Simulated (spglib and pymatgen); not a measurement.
```cif
data_Hf8Zn16
_chemical_formula_sum 'Hf8 Zn16'
_space_group_name_H-M_alt 'P63/mmc'
_space_group_IT_number 194
_space_group_name_Hall '-P 6c 2c'
_cell_length_a 5.16062
_cell_length_b 5.16062
_cell_length_c 16.76071
_cell_angle_alpha 90.000
_cell_angle_beta 90.000
_cell_angle_gamma 120.000
loop_
_atom_site_label
_atom_site_type_symbol
_atom_site_symmetry_multiplicity
_atom_site_Wyckoff_symbol
_atom_site_fract_x
_atom_site_fract_y
_atom_site_fract_z
_atom_site_occupancy
Hf1 Hf 4 e 0.00000 0.00000 0.09203 1
Hf2 Hf 4 f 0.66667 0.33333 0.15620 1
Zn1 Zn 4 f 0.33333 0.66667 0.12692 1
Zn2 Zn 6 g 0.50000 0.50000 0.50000 1
Zn3 Zn 6 h 0.16160 0.32320 0.25000 1
```

Problem. Compute the powder pattern for Cu Kα radiation (λ = 1.54184 Å).

Solution. Simulated powder pattern, Cu Kα, λ = 1.54184 Å (kinematic, ideal powder, no thermal factors, no anomalous dispersion; the 30 strongest lines at most, above 1 %, up to 2θ = 90°):

```csv
2θ (°),I/Imax (%),hkl
20.57,11,(1 0 -1 1)
21.20,5.9,(0004)
22.55,7.0,(1 0 -1 2)
33.41,21,(1 0 -1 5)
34.77,66,(1 1 -2 0)
37.99,80,(1 0 -1 6)
40.36,4.0,(2 0 -2 0)
40.74,21,(2 0 -2 1)
41.08,100,(1 1 -2 4)
41.84,44,(2 0 -2 2)
42.85,14,(1 0 -1 7)
43.18,6.8,(0008)
43.62,5.8,(2 0 -2 3)
58.84,8.4,(1 0 -1 10)
61.47,8.3,(2 1 -3 5)
62.33,13,(3 0 -3 0)
64.46,32,(2 1 -3 6)
64.63,4.6,(1 0 -1 11)
66.63,24,(3 0 -3 4)
67.00,4.3,(0 0 0 12)
67.91,7.5,(2 1 -3 7)
70.19,22,(2 0 -2 10)
73.39,24,(2 2 -4 0)
75.52,8.4,(2 0 -2 11)
80.77,8.0,(2 1 -3 10)
85.75,16,(3 1 -4 6)
85.90,4.0,(2 1 -3 11)
88.23,5.0,(4 0 -4 2)
88.91,3.4,(3 1 -4 7)
89.14,4.4,(2 2 -4 8)
```

Coordinates from mp-1192084 of the Materials Project (computed, not measured). (spglib and pymatgen; tolerance 0.01 Å.)
